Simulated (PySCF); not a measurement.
Gas-phase reaction: 3 HBNH ⇌ H2BNH2 + 2 B + 2 NH

Computed with PySCF and rigid-rotor harmonic-oscillator thermochemistry at 1 bar. † marks an energy on the PBE0/def2-TZVP geometry and frequencies; other levels use their own. 6-31G* has spherical d functions here. Open shells (unrestricted): B (multiplicity 2, electronic degeneracy 6), NH (multiplicity 3); the rest are closed-shell singlets. Spin-orbit splitting is ignored; it lowers the true energy and changes the entropy of B. B3LYP is the form with VWN-RPA correlation. HBNH, H2BNH2: computed as isolated molecules; such fragments, hydroxides, amides, oligomers or adducts are transient or little studied in the gas. The harmonic model lacks anharmonicity and excited electronic states, which grow with temperature; levels with a mode under 35 cm⁻¹ are left out.

```
level               ΔE electronic, kJ  ΔH°(298 K), kJ  ΔS°(298 K), J/K  ΔG°(1400 K), kJ
------------------  -----------------  --------------  ---------------  ---------------
B3LYP/6-31G*                     1625            1599              269             1223
B3LYP/def2-TZVP†                 1651            1627              268             1253
BLYP/def2-TZVP†                  1683            1659              268             1285
HF/6-31G*                        1112            1083              275              693
PBE/def2-SVP                     1753            1728              270             1349
PBE0/def2-QZVP†                  1643            1619              268             1245
PBE0/def2-SVP†                   1674            1650              268             1277
LDA/def2-TZVP†                   1944            1920              268             1547
ωB97M-V/def2-TZVP†               1669            1645              268             1272
ωB97X-V/def2-TZVP†               1637            1613              268             1240
```
ΔH° is lowest at HF/6-31G* and highest at LDA/def2-TZVP†. No reference value is set beside these.
